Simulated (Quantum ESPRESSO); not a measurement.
Habitual settings against a tight run: MnO2 (P1, 3 atoms in the cell)

Self-consistent single point.

```xyz
3
Lattice="2.8566 0.0000 0.0000 -1.4283 2.4739 0.0000 0.0000 0.0000 4.6014" Properties=species:S:1:pos:R:3 pbc="T T T"
Mn    -0.0541     0.0387     2.2466
O      1.4124     0.9108     1.3685
O      0.0699     1.5243     3.2869
```
Moments meant for the start (each program seeds them in its own way; μB, in the order of the atoms Mn O O): 4.0 0.0 0.0.

Method: PBEsol+U, SSSP 1.1.2 efficiency (PBE) pseudopotentials (plane waves; Quantum ESPRESSO).

Base settings: ecutwfc = 55 Ry; ecutrho = 440 Ry; occupations = smearing; smearing = gauss; degauss = 0.0036749 Ry; nspin = 2; input_dft = pbesol; potentials = {Mn: mn_pbe_v1.5.uspp.F.UPF, O: O.pbe-n-kjpaw_psl.0.1.UPF}; K_POINTS = automatic 9 9 5 0 0 0; HUBBARD = atomic; U Mn-3d 3.9 eV; conv_thr = 1e-09 Ry; mixing_beta = 0.2.

Tight run (finer mesh or higher cutoff; not a proven limit): ecutwfc: 55 Ry → 77 Ry; ecutrho: 440 Ry → 616 Ry; conv_thr: 1e-09 Ry → 7.3e-11 Ry; K_POINTS: automatic 9 9 5 0 0 0 → automatic 13 13 7 0 0 0. It gave top of the valence band (on the code's own zero) 7.53 eV; gap on the k-point mesh 1.25 eV; pressure 7.37 GPa; largest force (vector length) 2.082 eV/Å; size of the cell's spin moment 3.00 μB; site moments (μB, in the program's spheres or projections) Mn 2.70, O -0.08, O -0.14.

Quick runs, as changes from the base:
- A: the base itself
- B: ecutwfc: 55 Ry → 33 Ry; ecutrho: 440 Ry → 264 Ry; conv_thr: 1e-09 Ry → 7.3e-06 Ry; K_POINTS: automatic 9 9 5 0 0 0 → automatic 3 3 3 0 0 0
- C: ecutwfc: 55 Ry → 33 Ry; ecutrho: 440 Ry → 264 Ry; degauss: 0.0036749 Ry → 0.036749 Ry; K_POINTS: automatic 9 9 5 0 0 0 → automatic 1 1 1 0 0 0
- D: K_POINTS: automatic 9 9 5 0 0 0 → automatic 4 4 4 1 1 1

Dashes: pressure of B, not trusted under this conv_thr with d or f elements; time of B, C, under 30 s; gap of C, left out as unsure on this mesh or at this smearing.

Gaps are read on each run's own mesh, which may miss the band edges.

The count of work is k-points × plane waves × bands × iterations; it is no time. Core times come from one kind of shared machine and are given to one figure; runs under 30 s give none.

The starting cell comes from a database of computed structures (which also holds hypothetical and non-ambient phases and stackings), without a prior relaxation at this level. Its atoms were displaced at random from the sites of space group no. 164. With one magnetic atom in the cell only a parallel order is possible. With U or open f shells several self-consistent states can exist. In the base run, with a pressure of about 7 GPa the cell is away from its equilibrium volume at this level. In the base run, forces exceed 1 eV/Å.

| run | energy less tight (meV/atom) | pressure less tight (GPa) | largest miss in a force vector (eV/Å) | gap on the mesh less tight (eV) | count of work / tight | core time / tight (rough) |
|---|---|---|---|---|---|---|
| A | 12.4 | 0.09 | 0.005 | 0.111 | 0.19 | 0.2 |
| B | 311.1 | – | 0.223 | 0.299 | 0.0037 | – |
| C | 1433.8 | -29.12 | 4.981 | – | 0.00040 | – |
| D | 9.7 | 0.04 | 0.019 | 0.164 | 0.088 | 0.1 |

Among the runs at the tight run's level, the energy misses run from 9.7 to 1433.8 meV/atom.

Left out of this page: 3 runs of the series outside the window shown, repeating another row's setting, or not comparable.
